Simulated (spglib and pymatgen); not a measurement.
```cif
data_S4Tb4Te2
_chemical_formula_sum 'Tb4 Te2 S4'
_space_group_name_H-M_alt 'Immm'
_space_group_IT_number 71
_space_group_name_Hall '-I 2 2'
_cell_length_a 4.21088
_cell_length_b 5.36927
_cell_length_c 13.50848
_cell_angle_alpha 90.000
_cell_angle_beta 90.000
_cell_angle_gamma 90.000
loop_
_atom_site_label
_atom_site_type_symbol
_atom_site_symmetry_multiplicity
_atom_site_Wyckoff_symbol
_atom_site_fract_x
_atom_site_fract_y
_atom_site_fract_z
_atom_site_occupancy
Tb1 Tb 4 j 0.50000 0.00000 0.16649 1
Te1 Te 2 a 0.00000 0.00000 0.00000 1
S1 S 4 i 0.00000 0.00000 0.29606 1
```

Q: Which lines does a powder of this crystal give with Ag Kα radiation (λ = 0.560885 Å)?

A: Simulated powder pattern, Ag Kα, λ = 0.560885 Å (kinematic, ideal powder, no thermal factors, no anomalous dispersion; the 30 strongest lines at most, above 1 %, up to 2θ = 30°):

```tsv
2θ (°)	I/Imax (%)	hkl
4.76	11	(002)
6.44	87	(011)
9.32	11	(013)
9.71	7.5	(110)
10.46	100	(103)
10.82	38	(112)
11.99	38	(020)
13.35	10	(015)
13.62	41	(114)
14.31	19	(006)
15.31	20	(200)
15.94	67	(123)
16.62	17	(211)
17.32	7.8	(116)
17.77	12	(017)
18.19	6.8	(031)
18.71	18	(026)
19.49	20	(220)
20.19	7.6	(132)
20.36	6.8	(215)
21.02	13	(206)
21.49	6.8	(118)
21.84	11	(134)
22.88	8.3	(109)
23.53	10	(217)
24.16	9.9	(303)
24.26	17	(226)
25.91	19	(129)+(1 1 10)
26.35	15	(143)
27.05	14	(323)
```

Coordinates from mp-1217684 of the Materials Project (computed, not measured). By spglib and pymatgen, symprec 0.01 Å.
